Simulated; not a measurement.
# NaLi2MnPCO7: paramagnetic NMR shifts

Aim: the shifts that the unpaired electrons of Mn give to the NMR lines of 7Li, 31P and 23Na in NaLi2MnPCO7 at 340 K.

Method: DFT, PBEsol+U, plane-wave PAW, default files (PAW set soft_2), collinear spin, scalar-relativistic.

### 1. Starting point

The cell holds 26 atoms: 2 Mn, 2 P, 2 Na, 14 O, 2 C and 4 Li. Cell: a = 5.106 Å, b = 6.784 Å, c = 8.769 Å, α = 97.2°, β = 92.3°, γ = 90.6°.

The cell is a computed entry of the Materials Project; it need not be the form that is stable at ambient conditions. The atoms were relaxed beforehand at this level of theory at fixed cell, with all moments parallel.

### 2. Saturated spin state

The hyperfine field is read from the state with all Mn moments parallel, which stands for the saturated paramagnet. A Hubbard U holds the open shell closer to the ion than the plain functional does, which changes how much spin reaches the ligands.

input.yaml reads:

```yaml
crystal:
  lattice:
    - [5.1055427691, 0.0, 0.0]
    - [-0.0730121961, 6.783190567, 0.0]
    - [-0.347467924, -1.1000205164, 8.6930871025]
  atoms:
    - { symbol: Mn, position: [0.2112406779, 0.2296487146, 0.3573121872], spin: 5.0 }
    - { symbol: Mn, position: [0.7887593221, 0.7703512854, 0.6426878128], spin: 5.0 }
    - { symbol: P, position: [0.2864008882, 0.7420099359, 0.4222457505] }
    - { symbol: P, position: [0.7135991118, 0.2579900641, 0.5777542495] }
    - { symbol: Na, position: [0.7466905653, 0.46733234, 0.225368011] }
    - { symbol: Na, position: [0.2533094347, 0.53266766, 0.774631989] }
    - { symbol: O, position: [0.8026905412, 0.2097756293, 0.4087853701] }
    - { symbol: O, position: [0.1973094588, 0.7902243707, 0.5912146299] }
    - { symbol: O, position: [0.5921505698, 0.7514844577, 0.4272713497] }
    - { symbol: O, position: [0.4078494302, 0.2485155423, 0.5727286503] }
    - { symbol: O, position: [0.1858156999, 0.5376041535, 0.3463888788] }
    - { symbol: O, position: [0.8141843001, 0.4623958465, 0.6536111212] }
    - { symbol: O, position: [0.1799587238, 0.9012796875, 0.3229302455] }
    - { symbol: O, position: [0.8200412762, 0.0987203125, 0.6770697545] }
    - { symbol: O, position: [0.3690030006, 0.1808257903, 0.1353515321] }
    - { symbol: O, position: [0.6309969994, 0.8191742097, 0.8646484679] }
    - { symbol: O, position: [-0.0316316126, 0.2425583976, 0.0400061044] }
    - { symbol: O, position: [1.0316316126, 0.7574416024, 0.9599938956] }
    - { symbol: O, position: [0.6805579591, 0.7677403451, 0.1092479231] }
    - { symbol: O, position: [0.3194420409, 0.2322596549, 0.8907520769] }
    - { symbol: C, position: [0.2132475071, 0.2205035883, 0.0209745929] }
    - { symbol: C, position: [0.7867524929, 0.7794964117, 0.9790254071] }
    - { symbol: Li, position: [0.7903458117, 0.9204723789, 0.304581341] }
    - { symbol: Li, position: [0.2096541883, 0.0795276211, 0.695418659] }
    - { symbol: Li, position: [0.3116041535, 0.8619086275, 0.1056688581] }
    - { symbol: Li, position: [0.6883958465, 0.1380913725, 0.8943311419] }
magnetization:
  spin_polarized: true
kpoints:
  mp_grid: { grid: [5, 4, 3] }
scf:
  lower_state_search: "off"
  occupations: { method: fermi_dirac, width: 0.02 }
hamiltonian:
  xc: pbesol
  hubbard: [{ species: Mn, l: d, u_eff: 3.9 }]
output:
  efg:
    contact_densities: true
    quadrupole_moments_barn: { Mn: 0.33, Na: 0.104, O: -0.02558, Li: -0.0401 }
  forces: false
  write_density: true
  write_potential: true
  elf: true
  volumetric_format: npy
```

Run with:

```sh
dft run input.yaml --threads 4 --pin off --max-ram 16384MiB --backend cpu --events-out ev --progress --plain --runs-dir out
```

Numbers of over 12 decimals in the logs are rounded to 6 here.

The program printed:

```text
[a pick of lines, long numbers rounded; other set-up, energy and force rows are left out]
Functional definition: PBEsol
Crystal: 26 atoms, lattice volume = 301.058 Å³
Basis set: ecut = 420 eV, 5891 PW (Γ)
Symmetry: 2 space group operations
Magnetic group: BNS 2.4 (UNI 4), of the structure as read, at distance tolerance 6.7e-5 Å
k-points: 31 of 60
Functional: x = pbesol(κ = 0.804, μ = 0.123457), c = pbesol(β = 0.046)
SCF iter   1: F=—  HF=-21375.054885 eV  |F-HF|=—  |Δ(HF+E_count)|=         —  Δρ=2.99e-1 (↑9.31e-2 ↓2.99e-1)  dr2=6.25e2  dr2_m=3.69e1  M=2.575 μB ∫|m|=2.878 μB  β_m=0.30  ethr=3.10e-3  ⟨swp⟩=6.4  Hψ=29931  notcnv=0  defer=406
preconditioner: auto → Kerker (q_TF=auto, 2.461 Å⁻¹)  [metal: Δε(μ)=0.006 eV  Ē_g=15.072 eV  σ=0.020 eV  W_gap=0.08  n_scr=70 (ndim 8)  ℏωp=23.6 eV  f_vac=0.017  D(μ)=15.95/eV (n_scr^D=152)]
SCF iter   2: F=—  HF=-21351.158910 eV  |F-HF|=—  |Δ(HF+E_count)|=    2.39e1  Δρ=6.39e-2 (↑6.39e-2 ↓5.69e-2)  dr2=3.23e1  dr2_m=1.92e-1  M=10.000 μB ∫|m|=10.004 μB  β_m=0.30  ethr=3.10e-3  ⟨swp⟩=5.8  Hψ=19968  notcnv=0  defer=1346
preconditioner: auto → Resta (q_TF=auto, 2.461 Å⁻¹)  ε∞=3.2  [insulator: Δε(μ)=2.531 eV  Ē_g=15.840 eV  σ=0.020 eV  W_gap=1.00  n_scr=70 (ndim 8)  ℏωp=23.6 eV  f_vac=0.012  D(μ)=0.00/eV (n_scr^D=0)  ε∞_Penn≈3.2]
SCF iter   3: F=—  HF=-21343.662353 eV  |F-HF|=—  |Δ(HF+E_count)|=    7.50e0  Δρ=3.32e-2 (↑3.16e-2 ↓3.32e-2)  dr2=9.81e0  dr2_m=6.35e-2  M=10.000 μB ∫|m|=10.006 μB  β_m=0.30  ethr=3.10e-3  ⟨swp⟩=4.0  Hψ=14021  notcnv=0  defer=1345
SCF iter   4: F=—  HF=-21341.910249 eV  |F-HF|=—  |Δ(HF+E_count)|=    1.75e0  Δρ=2.04e-2 (↑1.70e-2 ↓2.04e-2)  dr2=3.31e0  dr2_m=8.36e-2  M=10.000 μB ∫|m|=10.006 μB  β_m=0.46  ethr=3.10e-3  ⟨swp⟩=2.9  Hψ=13493  notcnv=0  defer=1327
SCF iter   5: F=—  HF=-21341.670013 eV  |F-HF|=—  |Δ(HF+E_count)|=   2.40e-1  Δρ=7.76e-3 (↑6.44e-3 ↓7.76e-3)  dr2=5.13e-1  dr2_m=2.34e-2  M=10.000 μB ∫|m|=10.012 μB  β_m=0.64  ethr=2.04e-3  ⟨swp⟩=3.6  Hψ=12150  notcnv=0  defer=1328
SCF iter   6: F=—  HF=-21341.714149 eV  |F-HF|=—  |Δ(HF+E_count)|=   4.41e-2  Δρ=1.59e-3 (↑1.59e-3 ↓1.41e-3)  dr2=3.53e-2  dr2_m=1.96e-4  M=10.000 μB ∫|m|=10.018 μB  β_m=0.73  ethr=3.17e-4  ⟨swp⟩=4.0  Hψ=11854  notcnv=0  defer=1326
SCF iter   7: F=—  HF=-21341.723088 eV  |F-HF|=—  |Δ(HF+E_count)|=   8.94e-3  Δρ=1.04e-3 (↑1.04e-3 ↓9.85e-4)  dr2=1.04e-2  dr2_m=3.30e-5  M=10.000 μB ∫|m|=10.018 μB  β_m=0.69  ethr=2.18e-5  ⟨swp⟩=4.2  Hψ=11133  notcnv=0  defer=1326
SCF iter   8: F=—  HF=-21341.724560 eV  |F-HF|=—  |Δ(HF+E_count)|=   1.47e-3  Δρ=3.49e-4 (↑3.39e-4 ↓3.49e-4)  dr2=1.71e-3  dr2_m=1.12e-5  M=10.000 μB ∫|m|=10.017 μB  β_m=0.83  ethr=6.43e-6  ⟨swp⟩=2.6  Hψ=10580  notcnv=0  defer=1326
SCF iter   9: F=—  HF=-21341.726178 eV  |F-HF|=—  |Δ(HF+E_count)|=   1.62e-3  Δρ=1.91e-4 (↑1.91e-4 ↓1.88e-4)  dr2=3.77e-4  dr2_m=3.51e-6  M=10.000 μB ∫|m|=10.017 μB  β_m=0.76  ethr=1.05e-6  ⟨swp⟩=2.9  Hψ=10637  notcnv=0  defer=1326
SCF iter  10: F=—  HF=-21341.726303 eV  |F-HF|=—  |Δ(HF+E_count)|=   1.25e-4  Δρ=5.17e-5 (↑5.17e-5 ↓4.65e-5)  dr2=3.33e-5  dr2_m=1.25e-7  M=10.000 μB ∫|m|=10.017 μB  β_m=0.76  ethr=2.33e-7  ⟨swp⟩=2.2  Hψ=10257  notcnv=0  defer=1326
SCF iter  11: F=—  HF=-21341.726276 eV  |F-HF|=—  |Δ(HF+E_count)|=   2.72e-5  Δρ=2.50e-5 (↑2.50e-5 ↓2.14e-5)  dr2=7.21e-6  dr2_m=1.24e-7  M=10.000 μB ∫|m|=10.017 μB  β_m=0.85  ethr=2.05e-8  ⟨swp⟩=2.0  Hψ=11042  notcnv=0  defer=1326
SCF iter  12: F=—  HF=-21341.726284 eV  |F-HF|=—  |Δ(HF+E_count)|=   7.88e-6  Δρ=1.59e-5 (↑1.59e-5 ↓1.55e-5)  dr2=2.75e-6  dr2_m=2.06e-9  M=10.000 μB ∫|m|=10.017 μB  β_m=0.80  ethr=4.45e-9  ⟨swp⟩=2.0  Hψ=10421  notcnv=0  defer=1326
SCF iter  13: F=—  HF=-21341.726285 eV  |F-HF|=—  |Δ(HF+E_count)|=   1.23e-6  Δρ=6.57e-6 (↑6.57e-6 ↓6.30e-6)  dr2=3.98e-7  dr2_m=4.29e-9  M=10.000 μB ∫|m|=10.017 μB  β_m=0.71  ethr=1.70e-9  ⟨swp⟩=2.0  Hψ=9884  notcnv=0  defer=1326
SCF iter  14: F=-21341.726285 eV  HF=-21341.726285 eV  |F-HF|=1.64e-8  |Δ(HF+E_count)|=   7.15e-8  Δρ=1.51e-6 (↑1.51e-6 ↓1.35e-6)  dr2=2.46e-8  dr2_m=5.83e-10  M=10.000 μB ∫|m|=10.017 μB  ethr=6.17e-11  ⟨swp⟩=16.6  Hψ=40387  notcnv=0
SCF 1 converged in 14 iterations: F = -21341.726285 eV  dr2 = 2.46e-8
SCF converged after 14 iterations
Magnetization: 10.0000 μB (86.0000 up, 76.0000 down)
Absolute magnetization: 10.0177 μB (∫|ρ↑−ρ↓|, with the PAW one-centre terms)
Per-site moments (μB) at R_I (Å): [(4.142310, 0.863202), (4.142310, 0.863202), (0.00638672, 0.633143), (0.00638672, 0.633143), (0.000335871, 0.994296), (0.000335871, 0.994296), (0.021004, 0.644988), (0.021004, 0.644988), (0.020217, 0.643623), (0.020217, 0.643623), (0.020488, 0.633143), (0.020488, 0.633143), (0.018748, 0.643227), (0.018748, 0.643227), (0.011230, 0.540946), (0.011230, 0.540946), (0.00344676, 0.526266), (0.00344676, 0.526266), (0.00189116, 0.533912), (0.00189116, 0.533912), (0.00221787, 0.526266), (0.00221787, 0.526266), (0.00023675, 0.802998), (0.00023675, 0.802998), (0.000162619, 0.802468), (0.000162619, 0.802468)]
Free energy (F): -21341.726285 eV
Fermi energy:    6.285895 eV
--- PAW observables at the nuclei: V_zz in 10²¹ V/m², potentials from the cell's mean, atoms counted from 1 ---
  atom   1  Mn V_zz =    +3.661980   η = 0.1630   by run symmetry: allowed   C_q = +29.2203 MHz
[...]
atom   8  O  V_zz =    +8.456099   η = 0.2782   by run symmetry: allowed   C_q = -5.2303 MHz
            electrostatic potential = -618.859068 V   contact ρ = 2142.517325 e/Å³   contact ρ_s (e/Å³): all electrons +0.365721, valence +0.399612
  atom   9  O  V_zz =    +8.566597   η = 0.2897   by run symmetry: allowed   C_q = -5.2986 MHz
            electrostatic potential = -618.911114 V   contact ρ = 2142.248925 e/Å³   contact ρ_s (e/Å³): all electrons +0.322749, valence +0.356787
  atom  10  O  V_zz =    +8.566597   η = 0.2897   by run symmetry: allowed   C_q = -5.2986 MHz
            electrostatic potential = -618.911114 V   contact ρ = 2142.248925 e/Å³   contact ρ_s (e/Å³): all electrons +0.322749, valence +0.356787
  atom  11  O  V_zz =    +9.214800   η = 0.1255   by run symmetry: allowed   C_q = -5.6996 MHz
            electrostatic potential = -619.191517 V   contact ρ = 2142.369021 e/Å³   contact ρ_s (e/Å³): all electrons +0.458303, valence +0.487334
  atom  12  O  V_zz =    +9.214800   η = 0.1255   by run symmetry: allowed   C_q = -5.6996 MHz
            electrostatic potential = -619.191517 V   contact ρ = 2142.369021 e/Å³   contact ρ_s (e/Å³): all electrons +0.458303, valence +0.487334
  atom  13  O  V_zz =    +8.721161   η = 0.0057   by run symmetry: allowed   C_q = -5.3942 MHz
            electrostatic potential = -618.953187 V   contact ρ = 2142.250731 e/Å³   contact ρ_s (e/Å³): all electrons +0.444261, valence +0.469813
  atom  14  O  V_zz =    +8.721161   η = 0.0057   by run symmetry: allowed   C_q = -5.3942 MHz
            electrostatic potential = -618.953187 V   contact ρ = 2142.250731 e/Å³   contact ρ_s (e/Å³): all electrons +0.444261, valence +0.469813
  atom  15  O  V_zz =   +11.469737   η = 0.7785   by run symmetry: allowed   C_q = -7.0943 MHz
            electrostatic potential = -618.806007 V   contact ρ = 2142.815911 e/Å³   contact ρ_s (e/Å³): all electrons +0.281757, valence +0.301844
  atom  16  O  V_zz =   +11.469737   η = 0.7785   by run symmetry: allowed   C_q = -7.0943 MHz
            electrostatic potential = -618.806007 V   contact ρ = 2142.815911 e/Å³   contact ρ_s (e/Å³): all electrons +0.281757, valence +0.301844
  atom  17  O  V_zz =   -11.749072   η = 0.9144   by run symmetry: allowed   C_q = +7.2671 MHz
            electrostatic potential = -619.097198 V   contact ρ = 2142.550679 e/Å³   contact ρ_s (e/Å³): all electrons +0.036207, valence +0.044296
  atom  18  O  V_zz =   -11.749072   η = 0.9144   by run symmetry: allowed   C_q = +7.2671 MHz
            electrostatic potential = -619.097198 V   contact ρ = 2142.550679 e/Å³   contact ρ_s (e/Å³): all electrons +0.036207, valence +0.044296
  atom  19  O  V_zz =   +11.754014   η = 0.9492   by run symmetry: allowed   C_q = -7.2701 MHz
            electrostatic potential = -618.982260 V   contact ρ = 2142.156624 e/Å³   contact ρ_s (e/Å³): all electrons +0.021118, valence +0.025474
  atom  20  O  V_zz =   +11.754014   η = 0.9492   by run symmetry: allowed   C_q = -7.2701 MHz
            electrostatic potential = -618.982260 V   contact ρ = 2142.156624 e/Å³   contact ρ_s (e/Å³): all electrons +0.021118, valence +0.025474
  atom  21  C  V_zz =    +2.651853   η = 0.1819   by run symmetry: allowed
            electrostatic potential = -408.011945 V   contact ρ = 860.095481 e/Å³   contact ρ_s (e/Å³): all electrons +0.032515, valence +0.036616
  atom  22  C  V_zz =    +2.651853   η = 0.1819   by run symmetry: allowed
            electrostatic potential = -408.011945 V   contact ρ = 860.095481 e/Å³   contact ρ_s (e/Å³): all electrons +0.032515, valence +0.036616
  atom  23  Li V_zz =    +0.156178   η = 0.6939   by run symmetry: allowed   C_q = -0.1514 MHz
            electrostatic potential = -167.323632 V   contact ρ = 93.009968 e/Å³   contact ρ_s (e/Å³): all electrons +0.000517, valence +0.000515
  atom  24  Li V_zz =    +0.156178   η = 0.6939   by run symmetry: allowed   C_q = -0.1514 MHz
            electrostatic potential = -167.323632 V   contact ρ = 93.009968 e/Å³   contact ρ_s (e/Å³): all electrons +0.000517, valence +0.000515
  atom  25  Li V_zz =    +0.174460   η = 0.8464   by run symmetry: allowed   C_q = -0.1692 MHz
            electrostatic potential = -167.319809 V   contact ρ = 92.983291 e/Å³   contact ρ_s (e/Å³): all electrons +0.002135, valence +0.002088
  atom  26  Li V_zz =    +0.174460   η = 0.8464   by run symmetry: allowed   C_q = -0.1692 MHz
            electrostatic potential = -167.319809 V   contact ρ = 92.983291 e/Å³   contact ρ_s (e/Å³): all electrons +0.002135, valence +0.002088
--- Band table (eV; the first three rows and the last of 62) ---
  k-point 0 ↑: bands = ["-75.5712", "-75.5712", "-45.3220", "-45.3220", "-44.5263", "-44.5263", "-44.4331", "-44.4331", "-44.4066", "-44.4065", "-38.6318", "-38.6317", "-38.6027", "-38.6016", "-17.6541", "-17.6197", "-17.4321", "-17.4291", "-17.4210", "-17.4044", "-17.3919", "-17.3244", "-16.5882", "-16.4454", "-14.4902", "-14.4810", "-14.4001", "-14.3777", "-14.1307", "-14.0528", "-14.0283", "-14.0047", "-13.8949",  [...]
  k-point 1 ↑: bands = ["-75.5712", "-75.5712", "-45.3220", "-45.3220", "-44.5263", "-44.5263", "-44.4331", "-44.4331", "-44.4066", "-44.4065", "-38.6317", "-38.6317", "-38.6027", "-38.6016", "-17.6545", "-17.6181", "-17.4347", "-17.4302", "-17.4231", "-17.4086", "-17.3834", "-17.3223", "-16.5929", "-16.4444", "-14.4903", "-14.4756", "-14.3911", "-14.3795", "-14.1425", "-14.0520", "-14.0288", "-14.0043", "-13.8947",  [...]
  k-point 2 ↑: bands = ["-75.5712", "-75.5712", "-45.3220", "-45.3220", "-44.5263", "-44.5263", "-44.4331", "-44.4331", "-44.4066", "-44.4065", "-38.6318", "-38.6317", "-38.6027", "-38.6016", "-17.6631", "-17.6097", "-17.4318", "-17.4292", "-17.4211", "-17.4043", "-17.3859", "-17.3308", "-16.5629", "-16.4578", "-14.4923", "-14.4759", "-14.4025", "-14.3804", "-14.1250", "-14.0497", "-14.0275", "-14.0105", "-13.9049",  [...]
  k-point 30 ↓: bands = ["-70.5838", "-70.5838", "-45.3215", "-45.3215", "-39.6421", "-39.6421", "-39.5350", "-39.5349", "-39.4901", "-39.4900", "-38.6309", "-38.6307", "-38.6027", "-38.6017", "-17.6223", "-17.6040", "-17.4367", "-17.4243", "-17.4226", "-17.4049", "-17.3652", "-17.3422", "-16.4429", "-16.3976", "-14.4892", "-14.4735", "-14.3777", "-14.3619", "-14.0735", "-14.0377", "-13.9914", "-13.9501", "-13.8188", [...]
Occupation matrices written to <dir>
```

Elapsed: 81 s, on 4 threads of Arm Neoverse V1, shared host; peak memory 2.3 GiB.

The cell holds 10.00 μB on 2 Mn, so S = 2.50. The contact field is B = (2μ₀/3) μB ρ_s, 7.769 T for 1 e/Å³, and A_iso = γB/(2πS) sums over all ions. The valence part leaves out the polarisation of the shells that the files keep in the core (H has none; for Li and Na most or all inner electrons count as valence):

| site | atom | atoms in cell | links to Mn | field (T) | valence part (T) | A_iso (MHz) |
| --- | --- | --- | --- | --- | --- | --- |
| Li(1) | 23 | 2 | 2 Mn through links of 89° (2) and 107° (1) | 0.00402 | 0.00400 | 0.0266 |
| Li(2) | 25 | 2 | 1 Mn through links of 96° (2) | 0.0166 | 0.0162 | 0.110 |
| P | 3 | 2 | 4 Mn through links of 118 to 121° (2), 131° (1) and 144° (1) | 3.20 | 3.14 | 22.1 |
| Na | 5 | 2 | 3 Mn through links of 81 to 87° (3), 90° (1) and 115° (1) | -0.0105 | -0.00831 | -0.0472 |
| C | 21 | 2 | 1 Mn through links of 116° (1) | 0.253 | 0.284 | 1.08 |
| O(1) | 7 | 2 | bonded to 1 Mn at 2.16 Å | 2.84 | 3.10 | -6.56 |
| O(2) | 9 | 2 | bonded to 1 Mn at 2.09 Å | 2.51 | 2.77 | -5.79 |
| O(3) | 11 | 2 | bonded to 1 Mn at 2.11 Å | 3.56 | 3.79 | -8.22 |
| O(4) | 13 | 2 | bonded to 1 Mn at 2.21 Å | 3.45 | 3.65 | -7.97 |
| O(5) | 15 | 2 | bonded to 1 Mn at 2.13 Å | 2.19 | 2.35 | -5.06 |
| O(6) | 17 | 2 | nearest Mn at 3.01 Å | 0.281 | 0.344 | -0.650 |
| O(7) | 19 | 2 | no Mn within 3.2 Å | 0.164 | 0.198 | -0.379 |

Spin density in the ac plane at fractional y = 0.230, with atoms of Mn and P and O and C within 0.2 Å of it.

Ten even steps from '_' (0.0 e/Å³) to '@' (6.6 e/Å³), each cell a mean:
```
____________________________
____________________________
____________________________
____________________________
____________________________
____________________________
____________________________
____________________________
____________________________
____________________________
____________________________
____________________________
____________________________
____..::____________________
__..**%%--__________________
__..##@@--__________________
____::--..__________________
____________________________
____________________________
____________________________
____________________________
____________________________
____________________________
____________________________
```
Columns run along a (5.1 Å), rows up along c (8.8 Å). Atoms in or near the plane, at fractional coordinates: Mn at (0.21, 0.36), P at (0.71, 0.58), O at (0.80, 0.41), O at (0.41, 0.57), O at (0.97, 0.04), O at (0.32, 0.89), C at (0.21, 0.02).

[end of part 1 of 2]

[Logs are printed without paths, hosts, clocks, repeated set-up lines and the standing remarks that a program may print on its own settings, such as how far it seeks lower states.]

[Hosts, paths, dates, database ids (printed as entryN), source tags and the programs' standing remarks are cut or masked in the printed files.]
